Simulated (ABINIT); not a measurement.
Worked example: self-consistent single point of CdTe (R3m, 2 atoms in the cell) in ABINIT.

Method of the run: PBE, PAW (JTH v2.0 PBE PAW) (plane waves; ABINIT).

The change in words: lattice scaled by 0.98; ecut: 544 eV → 327 eV; pawecutdg: 1088 eV → 653 eV. Reference geometry:
```
CELL_PARAMETERS angstrom
      0.00000     3.24972     3.24972
      3.24972     0.00000     3.24972
      3.24972     3.24972     0.00000
ATOMIC_POSITIONS crystal
  Cd 0.00444 0.00444 0.00444
  Te 0.25000 0.25000 0.25000
```

Reference input (self-consistent single point, DFT, PBE, plane waves, PAW (JTH v2.0 PBE PAW)): pseudos = [Cd.GGA_PBE-JTH.xml, Te.GGA_PBE-JTH.xml]; ecut = 544 eV; pawecutdg = 1088 eV; occopt = 3; tsmear = 0.05 eV; ngkpt = 3 3 3; nshiftk = 1; shiftk = 0 0 0; potentials = JTH v2.0 PBE PAW; nband = 14; kptopt = 1; nstep = 50. This run's input differs from it in these lines:

```diff
@@ -5,5 +5,5 @@
 rprim
-         0.0000000000    6.1410807817    6.1410807817
-         6.1410807817    0.0000000000    6.1410807817
-         6.1410807817    6.1410807817    0.0000000000
+        -0.0000000000    6.0182599220    6.0182599220
+         6.0182599220   -0.0000000000    6.0182599220
+         6.0182599220    6.0182599220   -0.0000000000
 natom 2
@@ -15,4 +15,4 @@
          0.2500000000    0.2500000000    0.2500000000
-ecut 544 eV
-pawecutdg 1088 eV
+ecut 327 eV
+pawecutdg 653 eV
 occopt 3
```

Log, with long lists cut:

```
--- !BeginCycle
solver: {iscf: 17, nstep: 50, nline: 4, wfoptalg: 10, }
tolerances: {tolvrs: 1.00E-12, }
...

     iter   Etot(hartree)      deltaE(h)  residm     nres2
 ETOT  1  -55.829302028118    -5.583E+01 1.264E-01 1.183E+00
 ETOT  2  -55.887002899735    -5.770E-02 5.786E-03 1.416E-01
 ETOT  3  -55.886895861060     1.070E-04 2.008E-03 3.979E-02
 ETOT  4  -55.887345227208    -4.494E-04 6.951E-03 8.824E-03
 ETOT  5  -55.887661244297    -3.160E-04 5.537E-03 4.248E-04
   [... 20 lines left out ...]
 ETOT 26  -55.887745023128    -7.425E-12 1.219E-06 6.088E-12
 ETOT 27  -55.887745023129    -1.599E-12 8.519E-07 1.397E-11
 ETOT 28  -55.887745023129    -3.340E-13 6.175E-07 1.177E-11
 ETOT 29  -55.887745023129     2.913E-13 4.301E-07 7.873E-13
 At SCF step   29       nres2   =  7.87E-13 < tolvrs=  1.00E-12 =>converged.

 Cartesian components of stress tensor (hartree/bohr^3)
  sigma(1 1)= -1.22292876E-04  sigma(3 2)= -2.18242664E-05
  sigma(2 2)= -1.22292876E-04  sigma(3 1)= -2.18242664E-05
  sigma(3 3)= -1.22292876E-04  sigma(2 1)= -2.18242664E-05

 ----iterations are completed or convergence reached----

 reduced coordinates (array xred) for    2 atoms
       0.004442000000      0.004442000000      0.004442000000
       0.250000000000      0.250000000000      0.250000000000
 cartesian forces (eV/Angstrom) at end:
    1     -0.17849152446783    -0.17849152446783    -0.17849152446783
    2      0.17849152446783     0.17849152446783     0.17849152446783
 frms,max,avg= 1.7849152E-01 1.7849152E-01  -3.646E-04 -3.646E-04 -3.646E-04 e/A
   [... lines left out ...]
 Fermi (or HOMO) energy (hartree) =  -0.06969   Average Vxc (hartree)=  -0.31516
   [... lines left out ...]
'-kT*entropy'       : -5.82632406771655E-07
total_energy        : -5.58877452168529E+01
total_energy_eV     : -1.52078288816566E+03
...

-Cartesian components of stress tensor (GPa)         [Pressure=  3.5980E+00 GPa]
- sigma(1 1)= -3.59798003E+00  sigma(3 2)= -6.42091977E-01
- sigma(2 2)= -3.59798003E+00  sigma(3 1)= -6.42091977E-01
- sigma(3 3)= -3.59798003E+00  sigma(2 1)= -6.42091977E-01

 Calculation completed.
```

The run converged in 29 iterations. 

The starting cell has typed, rounded lattice constants, without a prior relaxation at this level. Its lattice was rescaled by up to half a per cent. One atom was moved a little off its site on purpose. For this run, on top of that: lattice scaled by 0.98. At the lowered cutoff the pressure carries the error of an incomplete plane-wave basis.

These are the values that this program gave, and no reference: the one-centre exchange-correlation terms come from a truncated expansion.
